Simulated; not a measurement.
Spin states of [Si(Me)3Cl]+, started from a rough parent molecule geometry. Each multiplicity (2, 4) was relaxed separately from this start (or a copy with other small noise):

```xyz
14

C     -0.7713     1.6208    -0.3587
Si     0.2085     0.1238     0.4160
C      1.6401    -0.4009    -0.6958
C     -1.0409    -1.3270     0.6782
Cl     0.8953     0.7061     2.2147
H     -1.1598     1.3716    -1.3750
H     -1.5479     1.9458     0.2316
H     -0.0892     2.4437    -0.5094
H      2.1553    -1.2339    -0.2596
H      1.3175    -0.7472    -1.6557
H      2.3222     0.3810    -0.8373
H     -1.4848    -1.6768    -0.2602
H     -1.8830    -1.0414     1.2961
H     -0.5619    -2.1657     1.1151
```

Charge 1. Energies are electronic, without zero-point terms. Only these multiplicities were tried. The multiplicity alone is fixed; the spatial state is the one that the search reached.

Results with PBE/def2-TZVP (unrestricted):

```
state    ΔE (kcal/mol)  <S²>  point group                                                                   bonding                              Hessian
-------  -------------  ----  -----------  ------------------------------------------------------------------------  -----------------------------------
doublet            0.0  0.75           Cs          same bonds, four-coordinate with largest angles of 121° and 113°                              minimum
quartet           93.6  3.76           Cs  complex of C2H6ClSi + CH3 (closest contact H···H 2.9 Å, total charge +1)  minimum of the loosely bound pieces
```

- doublet: distances Si2–C1 2.109 Å, Si2–C3 1.856 Å, Si2–C4 1.856 Å, Si2–Cl5 2.040 Å; angles at Si2 98, 104, 104, 113, 113, 121°.
- quartet: distances Si2–C1 1.999 Å, Si2–C4 1.997 Å, Si2–Cl5 2.040 Å; angles at Si2 97, 107, 107°.

quartet: Which piece holds the charge and spin is not read from the run.
quartet: Distances between the pieces and their soft modes are only loosely converged.
